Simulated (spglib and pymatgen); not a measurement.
**Cd4Te3Se in R3m**

Space group R3m, hexagonal axes (No. 160); a = 4.623 Å, b = 4.623 Å, c = 45.125 Å, α = 90.00°, β = 90.00°, γ = 120.00°

```json
[
 {"atom": "Cd", "site": "3a", "symmetry": "3m", "x": "0.0000", "y": "0.0000", "z": "0.9967"},
 {"atom": "Cd", "site": "3a", "symmetry": "3m", "x": "0.0000", "y": "0.0000", "z": "0.2535"},
 {"atom": "Cd", "site": "3a", "symmetry": "3m", "x": "0.0000", "y": "0.0000", "z": "0.5011"},
 {"atom": "Cd", "site": "3a", "symmetry": "3m", "x": "0.0000", "y": "0.0000", "z": "0.7490"},
 {"atom": "Te", "site": "3a", "symmetry": "3m", "x": "0.0000", "y": "0.0000", "z": "0.1899"},
 {"atom": "Te", "site": "3a", "symmetry": "3m", "x": "0.0000", "y": "0.0000", "z": "0.4377"},
 {"atom": "Te", "site": "3a", "symmetry": "3m", "x": "0.0000", "y": "0.0000", "z": "0.6856"},
 {"atom": "Se", "site": "3a", "symmetry": "3m", "x": "0.0000", "y": "0.0000", "z": "0.9369"}
]
```

Problem. How many optical modes are there at Γ, of which symmetry, and which show in IR and Raman spectra?

Solution. Point group 3m, 8 atoms in the primitive cell, 24 modes. Γ = 8A1 + 8E. Acoustic: A1 + E. IR active: 7A1 + 7E. Raman active: 7A1 + 7E. Silent: none. (Labels as in phonopy's character tables, standard setting.)

Structure: Materials Project mp-1226811, relaxed with DFT. Worked out with spglib and pymatgen to 0.01 Å.
